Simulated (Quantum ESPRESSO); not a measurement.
# Collinear magnetic orders of BaFe2S3 with Quantum ESPRESSO

Wanted: the moments of BaFe2S3 and the energy of each order that was tried.

Calculated with Quantum ESPRESSO 7.5; LDA; plane waves with GBRV 1.5 LDA potentials, no spin-orbit coupling.

The experiments to compare with:

For BaFe2S3, orthorhombic ladder structure (crushed crystals, sample 1, 4 K), “Pressure-induced Superconductivity in the Iron-based Ladder Material BaFe2S3” (2015, arxiv:1507.05864) gives, by neutron powder diffraction: moment (ordered moment per Fe, stripe-type order) 1.2 ± 0.06 μB.

## 1. Set-up

The structure is orthorhombic, space group Cmcm (No. 63). Conventional cell: a = 8.784 Å, b = 11.219 Å, c = 5.286 Å, α = 90.00°, β = 90.00°, γ = 90.00°. Nearest to Ba lie 10 S at 3.29 to 3.92 Å and 4 Fe at 3.92 Å. Nearest to Fe lie 4 S at 2.27 to 2.29 Å. Nearest to S lie 2 Fe at 2.27 Å and 4 Ba at 3.29 to 3.92 Å. Nearest to S lie 4 Fe at 2.29 Å and 2 Ba at 3.46 Å. Farther neighbours and most contacts between anions are not listed.

The cell comes from the Crystallography Open Database.

## 2. Start 1: ferro ++++

The signs are those of the starting moments on the seeded atoms, the atoms that are given a moment.

The input, pw.in:

```
&CONTROL
  calculation = 'scf'
  prefix = 'pwscf'
  outdir = './tmp'
  pseudo_dir = './pseudo'
  disk_io = 'nowf'
/
&SYSTEM
  ibrav = 0
  nat = 12
  ntyp = 3
  ecutwfc = 40
  ecutrho = 280
  nbnd = 84
  occupations = 'smearing'
  smearing = 'fd'
  degauss = 0.00367493
  nspin = 2
  starting_magnetization(1) = 0
  starting_magnetization(2) = 0.25
  starting_magnetization(3) = 0
/
&ELECTRONS
  conv_thr = 2.4d-08
  electron_maxstep = 150
  mixing_beta = 0.3
/
ATOMIC_SPECIES
Ba    137.3270 ba_lda_v1.uspp.F.UPF
Fe     55.8450 fe_lda_v1.5.uspp.F.UPF
S      32.0600 s_lda_v1.4.uspp.F.UPF
CELL_PARAMETERS angstrom
   4.3917500000   -5.6095000000    0.0000000000
   4.3917500000    5.6095000000    0.0000000000
   0.0000000000    0.0000000000    5.2860000000
ATOMIC_POSITIONS crystal
Ba      0.3141000000    0.6859000000    0.2500000000
Ba      0.6859000000    0.3141000000    0.7500000000
Fe      0.8464000000    0.8464000000    0.0000000000
Fe      0.1536000000    0.1536000000    0.5000000000
Fe      0.1536000000    0.1536000000    0.0000000000
Fe      0.8464000000    0.8464000000    0.5000000000
S       0.8306000000    0.5842000000    0.2500000000
S       0.1694000000    0.4158000000    0.7500000000
S       0.5842000000    0.8306000000    0.7500000000
S       0.4158000000    0.1694000000    0.2500000000
S       0.8853000000    0.1147000000    0.2500000000
S       0.1147000000    0.8853000000    0.7500000000
K_POINTS automatic
4 4 4 0 0 0
```

Started as:

```
$ OMP_NUM_THREADS=1 mpirun -n 4 pw.x -nk 4 -in pw.in > pw.out
```

Output:

```text
Program PWSCF v.7.5 starts

     Message from routine setup:
     using ibrav=0 with symmetry is DISCOURAGED, use correct ibrav instead

     K-points division:     npool     =       4
     Subspace diagonalization in iterative solution of the eigenvalue problem:

     G-vector sticks info
     --------------------
     sticks:   dense  smooth     PW     G-vecs:    dense   smooth      PW
     Sum        3917    2243    649               139145    60019    9409

     Using Slab Decomposition

     bravais-lattice index     =            0
     lattice parameter (alat)  =      13.4628  a.u.
     unit-cell volume          =    1757.5817 (a.u.)^3
     number of atoms/cell      =           12
     number of atomic types    =            3
     number of electrons       =       120.00
     number of Kohn-Sham states=           84
     kinetic-energy cutoff     =      40.0000  Ry
     charge density cutoff     =     280.0000  Ry
     scf convergence threshold =      2.4E-08
     mixing beta               =       0.3000
     number of iterations used =            8  plain     mixing
     Exchange-correlation=  SLA  PZ   NOGX NOGC
                           (   1   1   0   0   0   0   0)

     celldm(1)=  13.462751  celldm(2)=   0.000000  celldm(3)=   0.000000
     celldm(4)=   0.000000  celldm(5)=   0.000000  celldm(6)=   0.000000

     crystal axes: (cart. coord. in units of alat)
               a(1) = (   0.616457  -0.787389   0.000000 )
               a(2) = (   0.616457   0.787389   0.000000 )
               a(3) = (   0.000000   0.000000   0.741980 )

     reciprocal axes: (cart. coord. in units 2 pi/alat)
               b(1) = (  0.811087 -0.635010  0.000000 )
               b(2) = (  0.811087  0.635010 -0.000000 )
               b(3) = ( -0.000000  0.000000  1.347745 )

     PseudoPot. # 1 for Ba read from file:
     ba_lda_v1.uspp.F.UPF
     Pseudo is Ultrasoft + core correction, Zval = 10.0
     Generated by new atomic code, or converted to UPF format
     Using radial grid of  907 points,  7 beta functions with:
                l(1) =   0
                l(2) =   0
                l(3) =   1
                l(4) =   1
                l(5) =   2
                l(6) =   2
                l(7) =   3
     Q(r) pseudized with  6 coefficients,  rinner =    1.700   1.700   1.700
                                                       1.700   1.700   1.700
                                                       1.700

     PseudoPot. # 2 for Fe read from file:
     fe_lda_v1.5.uspp.F.UPF
     Pseudo is Ultrasoft + core correction, Zval = 16.0
     Generated by new atomic code, or converted to UPF format
     Using radial grid of  861 points,  6 beta functions with:
                l(1) =   0
                l(2) =   0
                l(3) =   1
                l(4) =   1
                l(5) =   2
                l(6) =   2
     Q(r) pseudized with  8 coefficients,  rinner =    1.000   1.000   1.000
                                                       1.000   1.000

     PseudoPot. # 3 for S  read from file:
     s_lda_v1.4.uspp.F.UPF
     Pseudo is Ultrasoft + core correction, Zval =  6.0
     Generated by new atomic code, or converted to UPF format
     Using radial grid of  907 points,  6 beta functions with:
                l(1) =   0
                l(2) =   0
                l(3) =   1
                l(4) =   1
                l(5) =   2
                l(6) =   2
     Q(r) pseudized with  8 coefficients,  rinner =    1.300   1.300   1.300
                                                       1.300   1.300

     atomic species   valence    mass     pseudopotential
     Ba               10.00   137.32700     Ba( 1.00)
     Fe               16.00    55.84500     Fe( 1.00)
     S                 6.00    32.06000     S ( 1.00)

     Starting magnetic structure
     atomic species   magnetization
     Ba              0.000
     Fe              0.250
     S               0.000

      8 Sym. Ops., with inversion, found ( 4 have fractional translation)

   Cartesian axes

     site n.     atom                  positions (alat units)
         1        Ba     tau(   1) = (   0.6164568   0.2927511   0.1854950  )
         2        Ba     tau(   2) = (   0.6164568  -0.2927511   0.5564850  )
         3        Fe     tau(   3) = (   1.0435381   0.0000000   0.0000000  )
         4        Fe     tau(   4) = (   0.1893755  -0.0000000   0.3709900  )
         5        Fe     tau(   5) = (   0.1893755  -0.0000000   0.0000000  )
         6        Fe     tau(   6) = (   1.0435381   0.0000000   0.3709900  )
         7        S      tau(   7) = (   0.8721631  -0.1940126   0.1854950  )
         8        S      tau(   8) = (   0.3607505   0.1940126   0.5564850  )
         9        S      tau(   9) = (   0.8721631   0.1940126   0.5564850  )
        10        S      tau(  10) = (   0.3607505  -0.1940126   0.1854950  )
        11        S      tau(  11) = (   0.6164568  -0.6067618   0.1854950  )
        12        S      tau(  12) = (   0.6164568   0.6067618   0.5564850  )

     number of k points=    21  Fermi-Dirac smearing, width (Ry)=  0.0037
                       cart. coord. in units 2pi/alat
        k(    1) = (   0.0000000   0.0000000   0.0000000), wk =   0.0156250
        k(    2) = (   0.0000000   0.0000000   0.3369363), wk =   0.0312500
        k(    3) = (   0.0000000   0.0000000  -0.6738726), wk =   0.0156250
        k(    4) = (   0.2027717   0.1587526   0.0000000), wk =   0.0625000
        k(    5) = (   0.2027717   0.1587526   0.3369363), wk =   0.1250000
        [... 16 further k-points ...]

     Dense  grid:   139145 G-vectors     FFT dimensions: (  72,  72,  54)

     Smooth grid:    60019 G-vectors     FFT dimensions: (  60,  60,  48)

     Check: negative core charge=   -0.000019
     Generating pointlists ...
     new r_m :   0.1903 (alat units)  2.5616 (a.u.) for type    1
     new r_m :   0.1314 (alat units)  1.7685 (a.u.) for type    2
     new r_m :   0.1314 (alat units)  1.7685 (a.u.) for type    3

     Initial potential from superposition of free atoms

     starting charge     115.9744, renormalised to     120.0000

     negative rho (up, down):  1.028E-01 1.028E-01
     Starting wfcs are  102 randomized atomic wfcs

     Self-consistent Calculation

     iteration #  1     ecut=    40.00 Ry     beta= 0.30
     Davidson diagonalization with overlap
     ethr =  1.00E-02,  avg # of iterations =  3.8

     negative rho (up, down):  9.875E-02 9.876E-02

     total energy              =   -1286.36907392 Ry
     estimated scf accuracy    <       3.40393463 Ry

     total magnetization       =    10.31 Bohr mag/cell
     absolute magnetization    =    10.44 Bohr mag/cell

     iteration #  2     ecut=    40.00 Ry     beta= 0.30
     Davidson diagonalization with overlap
     ethr =  2.84E-03,  avg # of iterations =  2.5

     negative rho (up, down):  9.730E-02 9.729E-02

     total energy              =   -1286.76389111 Ry
     estimated scf accuracy    <       5.10886329 Ry

     total magnetization       =    12.83 Bohr mag/cell
     absolute magnetization    =    13.20 Bohr mag/cell

     iteration #  3     ecut=    40.00 Ry     beta= 0.30
     Davidson diagonalization with overlap
     ethr =  2.84E-03,  avg # of iterations =  1.9

     negative rho (up, down):  9.464E-02 9.482E-02

     total energy              =   -1287.23293954 Ry
     estimated scf accuracy    <       0.19912059 Ry

     total magnetization       =    11.85 Bohr mag/cell
     absolute magnetization    =    12.01 Bohr mag/cell

     [... further iterations left out ...]

     iteration # 13     ecut=    40.00 Ry     beta= 0.30
     Davidson diagonalization with overlap
     ethr =  6.50E-09,  avg # of iterations =  4.1

     negative rho (up, down):  9.130E-02 9.211E-02

     total energy              =   -1287.29662904 Ry
     estimated scf accuracy    <       0.00000213 Ry

     total magnetization       =     9.81 Bohr mag/cell
     absolute magnetization    =    10.06 Bohr mag/cell

     iteration # 14     ecut=    40.00 Ry     beta= 0.30
     Davidson diagonalization with overlap
     ethr =  1.77E-09,  avg # of iterations =  3.9

     negative rho (up, down):  9.130E-02 9.211E-02

     total energy              =   -1287.29663124 Ry
     estimated scf accuracy    <       0.00000057 Ry

     total magnetization       =     9.79 Bohr mag/cell
     absolute magnetization    =    10.04 Bohr mag/cell

     iteration # 15     ecut=    40.00 Ry     beta= 0.30
     Davidson diagonalization with overlap
     ethr =  4.71E-10,  avg # of iterations =  3.5

     negative rho (up, down):  9.129E-02 9.210E-02

     total energy              =   -1287.29663136 Ry
     estimated scf accuracy    <       0.00000006 Ry

     total magnetization       =     9.79 Bohr mag/cell
     absolute magnetization    =    10.04 Bohr mag/cell

     iteration # 16     ecut=    40.00 Ry     beta= 0.30
     Davidson diagonalization with overlap
     ethr =  4.65E-11,  avg # of iterations =  4.5

     negative rho (up, down):  9.129E-02 9.210E-02

     Magnetic moment per site  (integrated on atomic sphere of radius R)
     atom   1 (R=0.190)  charge=  7.6234  magn=  0.0236
     atom   2 (R=0.190)  charge=  7.6234  magn=  0.0236
     atom   3 (R=0.131)  charge= 13.9523  magn=  2.0946
     atom   4 (R=0.131)  charge= 13.9523  magn=  2.0946
     atom   5 (R=0.131)  charge= 13.9523  magn=  2.0946
     atom   6 (R=0.131)  charge= 13.9523  magn=  2.0946
     atom   7 (R=0.131)  charge=  3.6943  magn=  0.1133
     atom   8 (R=0.131)  charge=  3.6943  magn=  0.1133
     atom   9 (R=0.131)  charge=  3.6943  magn=  0.1133
     atom  10 (R=0.131)  charge=  3.6943  magn=  0.1133
     atom  11 (R=0.131)  charge=  3.7123  magn= -0.0212
     atom  12 (R=0.131)  charge=  3.7123  magn= -0.0212

     End of self-consistent calculation

     [... lines left out ...]
     the Fermi energy is     8.6552 ev

!    total energy              =   -1287.29663140 Ry
     estimated scf accuracy    <          7.6E-09 Ry
     smearing contrib. (-TS)   =      -0.00639064 Ry
     internal energy E=F+TS    =   -1287.29024076 Ry

     The total energy is F=E-TS. E is the sum of the following terms:
     one-electron contribution =   -1078.28912770 Ry
     hartree contribution      =     582.62114090 Ry
     xc contribution           =    -221.20217123 Ry
     ewald contribution        =    -570.42008273 Ry

     total magnetization       =     9.79 Bohr mag/cell
     absolute magnetization    =    10.04 Bohr mag/cell

     convergence has been achieved in  16 iterations

=------------------------------------------------------------------------------=
   JOB DONE.
=------------------------------------------------------------------------------=
```

Run time: 5.5 min. Hardware: 4 MPI ranks of Arm Neoverse V1, shared host; peak memory 1.8 GiB; 22 min of CPU time.

Spin moment in the atom's sphere by atom:

```csv
atom,spin moment in the atom's sphere (μB)
Ba1,0.02
Ba2,0.02
Fe3,2.09
Fe4,2.09
Fe5,2.09
Fe6,2.09
S7,0.11
S8,0.11
S9,0.11
S10,0.11
S11,-0.02
S12,-0.02
```

Read from the output:

```yaml
smearing_term_ts: 0.08695 eV
magnetization: 9.792 μB
absolute_magnetization: 10.04 μB
final_state: ferromagnetic
```

Spin density in the ab plane of the conventional cell at fractional z = 0.250, with atoms of Ba and S within 0.2 Å of it.

Ten even steps from '0' (-0.019 e/Å³) to '9' (0.063 e/Å³), each cell a mean:
```
1222111233322233331111221
1222111488532346962112221
1222234679633348965332221
2222489645432234458953222
2222469743322223368853222
2222344433222222334433222
2222222222222222222222222
2222222222222222222222222
2222222211111111122222222
2222222211001100112222222
2222222211001101122222222
2222212211111111112122222
2233321112221122111133332
2358841112221122211269643
3369764322221122233569843
2345469842222222359854432
2233479642222222358863322
2223344432222222334433222
2222222222222222222222222
2222222222222222222222222
1111122222222222222221111
1001122222222222222211001
1001122222222222222221101
1111122122222222221211111
```
Columns run along a (8.8 Å), rows up along b (11.2 Å), edges of the conventional cell, whose origin can differ from the input's. Atoms in or near the plane, at fractional coordinates: Ba at (0.00, 0.69), Ba at (0.50, 0.19), S at (0.21, 0.38), S at (0.71, 0.88), S at (0.29, 0.88), S at (0.79, 0.38), S at (0.00, 0.11), S at (0.50, 0.61).

Valence density in the ab plane of the conventional cell at fractional z = 0.250, with atoms of Ba and S within 0.2 Å of it. It is the smooth field of the valence electrons, not physical close to the nuclei.

Ten even steps from '_' (-1.0 e/Å³) to '@' (1.4 e/Å³), each cell a mean:
```
====++++++++****++++============++******++++++====
======++++##%%%%%%**++========**##%%%%##**++======
======++**%%######%%**======++##%%####%%##++======
========++##%%##%%##++======++**%%####%%**++======
++======++++######++++========++**####**++======++
%%##**======++++++================++++======++**%%
**@@%%++==============++++++==============++##@@##
__##@@**============++##%%##**++==========++##@@--
%%@@##++==========++##%%####%%**============**@@@@
##**++============++##%%####%%**++==========++**##
================++++**##%%%%##**++================
============++++++++++++++++++++++++++============
======++++****++++++++========++++++******++======
====++**%%%%%%##++++============++**##%%%%##**====
====**%%######%%**==============++##%%####%%##++==
====++##%%##%%##++==============++**%%####%%**++==
====++++######++++======++++======++**####**++====
========++++++======**##%%%%**++======++++========
++++==============++%%@@**%%@@**++==============++
%%##++============**@@##__--@@##++==========++**##
##%%##++==========++##@@%%@@@@**============**%%##
##%%##++============++**####**============++**%%##
%%##**++++================================++**##%%
++++++++++++++========================++++++++++++
```
Columns run along a (8.8 Å), rows up along b (11.2 Å), edges of the conventional cell, whose origin can differ from the input's. Atoms in or near the plane, at fractional coordinates: Ba at (0.00, 0.69), Ba at (0.50, 0.19), S at (0.21, 0.38), S at (0.71, 0.88), S at (0.29, 0.88), S at (0.79, 0.38), S at (0.00, 0.11), S at (0.50, 0.61).

[end of part 1 of 2]

[Logs and program files are shortened in this print: banners, set-up blocks, solver, clock and traceback lines can be left out without a mark of their own.]

[Logs are printed without paths, hosts, clocks, repeated set-up lines and the standing remarks that a program may print on its own settings, such as how far it seeks lower states.]

[Hosts, paths, dates, database ids (printed as entryN), source tags and the programs' standing remarks are cut or masked in the printed files.]

[Where a cell is said to come from a database of computed structures, the database is the Materials Project.]
